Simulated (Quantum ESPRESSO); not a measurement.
Cs2LiGaF6, space group P-3m1 (No. 164):

```xyz
10
Lattice="6.3609 0.0000 0.0000 -3.1804 5.5087 0.0000 0.0000 0.0000 5.1796" Properties=species:S:1:pos:R:3 pbc="T T T"
Cs     3.1804     1.8362     3.7903
Cs     0.0000     3.6725     1.3893
Li     0.0000     0.0000     2.5898
Ga     0.0000     0.0000     0.0000
F      1.3200     0.7621     1.1876
F      1.8604     4.7466     3.9920
F      5.0408     0.7621     1.1876
F     -1.8604     4.7466     3.9920
F      3.1804     3.9844     1.1876
F      0.0000     1.5243     3.9920
```
Geometry: a computed entry of the Materials Project; it was not checked against measured cells. It is Cs2LiGaF6 in P-3m1; whether this form has been observed was not checked. Stability against distortions was not tested.

```json
[
 {"site": "Cs", "Wyckoff letter": "d", "site symmetry": "3m"},
 {"site": "Li", "Wyckoff letter": "b", "site symmetry": "-3m"},
 {"site": "Ga", "Wyckoff letter": "a", "site symmetry": "-3m"},
 {"site": "F", "Wyckoff letter": "i", "site symmetry": "m"}
]
```

Cores are frozen. Against all-electron runs on small test molecules, this scheme's |Vzz| missed by −8 % on Ga, −6 to +4 % (−29 % in KF) on F. Cs had no test against all-electron runs. Spin–orbit coupling is left out, a limit on Cs.

Q: Where does symmetry force the field gradient to vanish or to be axial, and what does PBE PAW (JTH datasets; density from pw.x of a modified build of Quantum ESPRESSO, gradients reconstructed from it by a script) give?

A: 
```json
[
 {"site": "Cs", "by symmetry": "axial, η = 0 (an axis of order 3 or more)", "Vzz (a.u.)": "0.382", "η_Q": "0.00"},
 {"site": "Li", "by symmetry": "axial, η = 0 (an axis of order 3 or more)", "Vzz (a.u.)": "under 0.02", "η_Q": "–"},
 {"site": "Ga", "by symmetry": "axial, η = 0 (an axis of order 3 or more)", "Vzz (a.u.)": "-0.221", "η_Q": "0.00"},
 {"site": "F", "by symmetry": "η is free", "Vzz (a.u.)": "0.892", "η_Q": "0.22"}
]
```
